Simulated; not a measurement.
# (ScN)3(CdO)1 [001] superlattice, started as rocksalt type: phonons and vibrational spectra

Wanted: vibrations and spectra of (ScN)3(CdO)1 [001] superlattice, started as rocksalt type; the cell is already relaxed.

Calculated with an electronic-structure code; DFT PBEsol, scalar-relativistic, plane waves, PAW.

The structure was built from a prototype and need not be the compound's stable phase.

### Step 1. Starting point

The structure is tetragonal, space group P4/mmm (No. 123). The conventional cell has a = 3.208 Å, b = 3.208 Å, c = 8.984 Å, α = 90.00°, β = 90.00°, γ = 90.00°. Nearest to Cd lie 4 O at 2.27 Å and 2 N at 2.33 Å. Nearest to N lie 5 Sc at 2.16 to 2.27 Å and 1 Cd at 2.33 Å. Nearest to N lie 6 Sc at 2.22 to 2.27 Å. O has 4 Cd at 2.27 Å and 2 Sc at 2.28 Å nearest. Sc has 5 N at 2.22 to 2.27 Å and 1 O at 2.28 Å nearest. Sc has 6 N at 2.16 to 2.27 Å nearest. Farther neighbours and most contacts between anions are not listed.

As a file:

```
Cd N O Sc
1.0
     2.26866    2.26866    0.00000
    -2.26866    2.26866    0.00000
     0.00000    0.00000    8.98434
Cd N O Sc
1 3 1 3
Direct
  0.50000 0.50000 0.75000
  0.50000 0.50000 0.00925
  0.00000 0.00000 0.25000
  0.50000 0.50000 0.49075
  0.00000 0.00000 0.75000
  0.00000 0.00000 0.00326
  0.50000 0.50000 0.25000
  0.00000 0.00000 0.49674
```

### Step 2. Linear response at the zone centre

The cell comes from relaxations at this level that are not shown. The zone centre is the only wavevector solved here; it holds the modes that light can see, as far as symmetry allows. The response to a homogeneous field gives the Born charges and the dielectric tensor.

File input.yaml:

```yaml
crystal:
  lattice:
    - [2.2686633516, 2.2686633516, 0.0]
    - [-2.2686633516, 2.2686633516, 0.0]
    - [0.0, 0.0, 8.9843392354]
  atoms:
    - { symbol: Cd, position: [0.5, 0.5, 0.75] }
    - { symbol: "N", position: [0.5, 0.5, 0.0092535913] }
    - { symbol: "N", position: [0.0, 0.0, 0.25] }
    - { symbol: "N", position: [0.5, 0.5, 0.4907464087] }
    - { symbol: O, position: [0.0, 0.0, 0.75] }
    - { symbol: Sc, position: [0.0, 0.0, 0.0032562476] }
    - { symbol: Sc, position: [0.5, 0.5, 0.25] }
    - { symbol: Sc, position: [0.0, 0.0, 0.4967437524] }
kpoints:
  mp_grid: { grid: [12, 12, 4] }
hamiltonian:
  xc: pbesol
scf:
  occupations: { method: fixed }
output:
  eigenvalues: true
phonons:
  method: dfpt
  dielectric: true
  rigid_motions: translations
```

Started as:

```sh
$ dft run input.yaml --threads 8 --pin off --max-ram 14336MiB --backend cpu --events-out ev --progress --plain --runs-dir out
```

Then come: another isotope, element Cd, natural mass 112.414 amu; another isotope, element N, natural mass 14.007 amu; isotope substitution, element O, natural mass 15.999 amu. Settings of the main run: cutoff 420 eV, 12×12×4 k-mesh, fixed occupations.

Q: Predict the highest optical mode at the zone centre and top of the zone-centre spectrum with the field.

The structure is stable against zone-centre distortions, since no mode there is imaginary; runs at other wavevectors are not part of this account. Without the field, the optical modes at Γ span 105 to 627 cm⁻¹. The dispersion is not part of this account.

| Property | Result |
| --- | --- |
| volume per atom | 11.6 Å³ |
| gap on the k-mesh | 0.262 eV |
| highest optical mode at the zone centre (no LO-TO term) | 627 cm⁻¹ |
| top of the zone-centre spectrum with the field | 664 cm⁻¹ |
| lowest optical zone-centre mode | 105 cm⁻¹ |
| mean high-frequency dielectric constant | 9.43 |
| mean static dielectric constant | 60.5 |
| largest Born charge (third of the trace) | 4.20 e |
| imaginary modes at Γ (the only wavevector solved) | none |

The highest mode in this list at Γ, 626.7 cm⁻¹, is mostly motion of N (90 % of the kinetic energy). With the macroscopic field of the longitudinal modes the top of the zone-centre spectrum lies at 664 cm⁻¹, against 627 cm⁻¹ without it. Lattice motion raises the mean dielectric constant from 9.427 to 60.53. The strongest infrared line is at 242 cm⁻¹. With the field response the log warns that the k mesh is coarse for the force constants too, so the frequencies may not be converged. In this run the field response is not settled by the k meshes in reach, so its dielectric tensor, Born charges and longitudinal modes are rough. The starting cell was built on a prototype and not taken from a measurement, so the phase need not exist. These are harmonic frequencies at zero temperature: anharmonic shifts, linewidths and thermal expansion are left out.

Measured cost of this study's runs, whether or not they are used above (PBEsol, Sc3CdN3O, 8 atoms, cutoff 420 eV), all on 8 threads of Arm Neoverse V1, shared host:

| run | k-mesh | wall time |
| --- | --- | --- |
| SCF | 6×6×2 | 1.1 s |
| cell relaxation | 6×6×2 | 5.8 s |
| cell relaxation | 10×10×4 | 12 s |
| cell relaxation | 12×12×4 | 13 s |
| DFPT phonons | 12×12×4 | 3.9 min |

[Logs are printed without paths, hosts, clocks, repeated set-up lines and the standing remarks that a program may print on its own settings, such as how far it seeks lower states.]

[Hosts, paths, dates, database ids (printed as entryN), source tags and the programs' standing remarks are cut or masked in the printed files.]
